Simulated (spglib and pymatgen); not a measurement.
## DyCo4B: a form to analyse

The cell below is in an arbitrary setting: basis, origin, orientation and order of atoms are not standard.

```yaml
crystal:
  lattice:
    - [2.49698, -4.32490, -6.82816]
    - [2.49698, 4.32490, 0.00000]
    - [4.99396, 0.00000, 0.00000]
  atoms:
    - { symbol: B, position: [0.79992, 0.77931, 0.73258] }
    - { symbol: B, position: [0.79992, 0.11265, 0.06591] }
    - { symbol: Co, position: [0.01157, 0.15763, 0.18760] }
    - { symbol: Co, position: [0.58827, 0.73433, 0.11090] }
    - { symbol: Co, position: [0.29992, 0.27931, 0.23258] }
    - { symbol: Co, position: [0.01157, 0.65763, 0.68760] }
    - { symbol: Co, position: [0.01157, 0.15763, 0.68760] }
    - { symbol: Co, position: [0.29992, 0.61265, 0.56591] }
    - { symbol: Co, position: [0.58827, 0.23433, 0.11090] }
    - { symbol: Co, position: [0.58827, 0.73433, 0.61090] }
    - { symbol: Dy, position: [0.79992, 0.44598, 0.39925] }
    - { symbol: Dy, position: [0.29992, 0.94598, 0.89925] }
```

Determine the space group and list the independent atoms.

Hexagonal, point group 6/mmm, Pearson symbol hP12; the primitive cell holds 12 atoms. Sites, in one of the equivalent choices of origin:

Space group P6/mmm (No. 191); a = b = 4.994 Å, c = 6.828 Å, α = β = 90.00°, γ = 120.00°

| atom | site | symmetry | x | y | z |
|---|---|---|---|---|---|
| Dy | 1a | 6/mmm | 0.0000 | 0.0000 | 0.0000 |
| Dy | 1b | 6/mmm | 0.0000 | 0.0000 | 0.5000 |
| Co | 2c | -6m2 | 0.3333 | 0.6667 | 0.0000 |
| Co | 6i | 2mm | 0.5000 | 0.5000 | 0.2883 |
| B | 2d | -6m2 | 0.3333 | 0.6667 | 0.5000 |

Coordinates from mp-1103593 of the Materials Project (computed, not measured). By spglib and pymatgen, symprec 0.01 Å.
